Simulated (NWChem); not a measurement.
```json
[
 {"": "A", "SMILES": "[NH2][Nb](=[O])([Cl])[Cl]", "formula": "NbNH2OCl2", "geometry optimised at": "PBE0/def2-SVP"},
 {"": "B", "SMILES": "F[SiH2][SiH2]F", "formula": "Si2H4F2", "geometry optimised at": "PBE-D3(BJ)/def2-SVP"},
 {"": "C", "SMILES": "CBC", "formula": "C2H7B", "geometry optimised at": "B3LYP/6-31G* (spherical d)"},
 {"": "D", "SMILES": "O=C([SiH3])O[SiH3]", "formula": "CH6O2Si2", "geometry optimised at": "B3LYP/6-31G* (spherical d)"}
]
```

Problem. Rank by dipole moment, lowest first, as NWChem gives it at MN15/def2-SVP; def2 core potentials past Kr. Flexible species stand in one conformer each, which need not be the lowest.

Solution. C (0.47 D), D (1.31 D), B (1.92 D), A (3.70 D)
